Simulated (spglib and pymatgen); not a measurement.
Space group Pnma (No. 62); a = 9.2444 Å, b = 2.9455 Å, c = 10.7385 Å, α = β = γ = 90.00°

```
atom  site  symmetry       x       y       z
----  ----  --------  ------  ------  ------
Na      4c       .m.  0.2434  0.2500  0.6537
Ti      4c       .m.  0.0645  0.2500  0.8887
Ti      4c       .m.  0.0824  0.2500  0.3966
O       4c       .m.  0.0803  0.2500  0.0701
O       4c       .m.  0.0214  0.7500  0.2811
O       4c       .m.  0.3867  0.2500  0.0225
O       4c       .m.  0.2906  0.2500  0.3478
```

Primitive lattice vectors (Å):
```
 9.2444   0.0000   0.0000
 0.0000   2.9455   0.0000
 0.0000   0.0000  10.7385
```

Q: Compute the reciprocal basis b1, b2, b3 (a_i·b_j = 2π δ_ij).

A: rows in 1/Å:
```
0.6797  0.0000  0.0000
0.0000  2.1331  0.0000
0.0000  0.0000  0.5851
```

Zone volume 0.8483 Å⁻³.

Q: Reduce the Γ-centred 4×11×3 Monkhorst–Pack mesh by symmetry and time reversal: how many points are left?

A: 36 of 132.

The structure is the DFT-relaxed one (GGA, GGA+U or r2SCAN) of Materials Project entry mp-29356. Analysis: spglib and pymatgen, 0.01 Å.
